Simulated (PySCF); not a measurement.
Isomers of C3H4O2. Gas-phase values, no solvent. One relaxed conformer stands for each flexible species; it need not be the lowest. Strings in code marks are SMILES. All members: neutral, multiplicity 1. Level: B3LYP-D3(BJ)/def2-TZVP (PySCF). B3LYP has the VWN-RPA correlation part, as in Gaussian. Delta-SCF ions had no search for a lower state.  The removal energy is E(N − 1 electrons) − E(N electrons) at the parent's geometry; ε(HOMO) is measured against the vacuum level.

```csv
species,−ε(HOMO) (eV),vertical ionisation energy (Delta-SCF) (eV)
`C1=COCO1`,5.60,8.15
"`OCC1=CO1` (H–O–C–C torsion -60°, O–C–C–O torsion 173°)",5.86,8.58
"`O=C=CCO` (C–C–C–O torsion -114°, C–C–O–H torsion 55°)",6.88,9.40
"`O=C/C=C\O` (O–C–C–C torsion 0°, C–C–O–H torsion 0°)",7.27,9.75
`O=C[C@@H]1CO1` (O–C–C–O torsion 155°),7.55,10.15
"`C=CC(=O)O` (C–C–C–O torsion 180°, O–C–O–H torsion 0°)",7.96,withheld
```

Problem. Fit vertical ionisation energy (Delta-SCF) = a + b·x to the 5 complete rows by least squares, with x = −ε(HOMO) in eV. Give a, b and the rms residual, and predict the withheld value.

Solution. Means of the 5 rows: x̄ = 6.632, ȳ = 9.206 eV. Σ(x − x̄)² = 2.9723 and Σ(x − x̄)(y − ȳ) = 2.8348, so b = 0.954 and a = ȳ − b·x̄ = 2.879 eV. The rms residual is 0.075 eV. At x = 7.96 the line gives 10.47 eV, outside the range of the fitted rows. The run for `C=CC(=O)O` (C–C–C–O torsion 180°, O–C–O–H torsion 0°) gave 10.58 eV, so the line is off by 0.11 eV, within twice the rms residual.

Codes: PySCF.
